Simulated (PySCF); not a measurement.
Gas-phase reaction: 4 AlCl + O2 → 2 AlCl2 + Al2O2

Energies from PySCF, thermal terms from the rigid-rotor harmonic-oscillator model, ideal gas at 1 bar. 'Table' is the NASA 1993 thermochemical table (part measured, part estimated). After a fit of one offset per element over all species, the range-separated, M06-2X, PBE0/def2-QZVP and CCSD(T)/def2-TZVPP enthalpies, where run, lie to one side of the table for AlCl (-22 kJ/mol), AlCl2 (+44 kJ/mol), Al2O2 (+36 kJ/mol): a fault of the table's entry, another state or a shared error of the levels is possible; this was not checked at source. S°(298 K) at PBE0/def2-TZVP differs from the NASA 1993 table for Al2O2 (-11 J/mol/K); whether the harmonic model or the table's entry is off was not settled. † marks an energy on the PBE0/def2-TZVP geometry and frequencies; other levels use their own. 6-31G* has spherical d functions here. Open shells (unrestricted): O2 (multiplicity 3), AlCl2 (multiplicity 2); the rest are closed-shell singlets. For this reaction the table lies outside the span of B3LYP, CCSD(T), M06-2X, MP2, PBE0, r2SCAN, ωB97M-V, ωB97X-V in their largest bases here; which side is off was not settled. The harmonic model lacks anharmonicity and excited electronic states, which grow with temperature; levels with a mode under 35 cm⁻¹ are left out. Strong static correlation: Al2O2. The table's entry may be an old estimate for AlCl, AlCl2, Al2O2 (not checked at source).

| level | ΔH°(298 K), kJ | minus table | ΔG°(1600 K), kJ |
|---|---|---|---|
| table | -749.4 | - | -350.7 |
| HF/6-31G* | -375.8 | 373.6 | 47.2 |
| M06-2X/def2-TZVP† | -570.4 | 179.0 | -151.9 |
| PBE/def2-TZVP† | -570.0 | 179.4 | -151.5 |
| PBE0/def2-SVP† | -521.1 | 228.3 | -102.6 |
| LDA/def2-TZVP† | -661.5 | 87.9 | -243.0 |
| ωB97M-V/def2-TZVP† | -501.7 | 247.7 | -83.2 |
